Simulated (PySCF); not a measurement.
Gas-phase reaction: 2 InBr₃ + 2 HOBr = 2 InH + O₂ + 4 Br₂

Method: PySCF energies (xtb for GFN2) plus ideal-gas RRHO corrections (1 bar). † marks an energy on the PBE0/def2-TZVP geometry and frequencies; other levels use their own. MP2 and CCSD(T) freeze the core. Open shells (unrestricted): O₂ (multiplicity 3); the rest are closed-shell singlets. GFN2 has no spin-polarisation term. B3LYP is the form with VWN-RPA correlation. In: scalar-relativistic def2 core potential, no spin-orbit coupling. Br: all electrons, no relativistic terms. InH: computed as isolated molecules; such fragments, hydroxides, amides, oligomers or adducts are transient or little studied in the gas. MP2 isn't extrapolated to the basis-set limit. CCSD(T) isn't extrapolated to the basis-set limit.

| level | ΔH°(298 K), kJ |
|---|---|
| B3LYP/def2-TZVP† | ? |
| CCSD(T)/def2-SVP† | 1156 |
| CCSD(T)/def2-TZVPP† | 1191 |
| GFN2-xTB | 1153 |
| MP2/def2-SVP† | ? |
| MP2/def2-TZVPP† | 1260 |
| PBE0/def2-SVP† | 1111 |
| r2SCAN/def2-TZVP† | ? |
| ωB97M-V/def2-TZVP† | ? |

### Question
Some entries are withheld; supply them.

### Answer

- B3LYP/def2-TZVP†, ΔH°(298 K), kJ: 1062
- MP2/def2-SVP†, ΔH°(298 K), kJ: 1254
- r2SCAN/def2-TZVP†, ΔH°(298 K), kJ: 1168
- ωB97M-V/def2-TZVP†, ΔH°(298 K), kJ: 1168
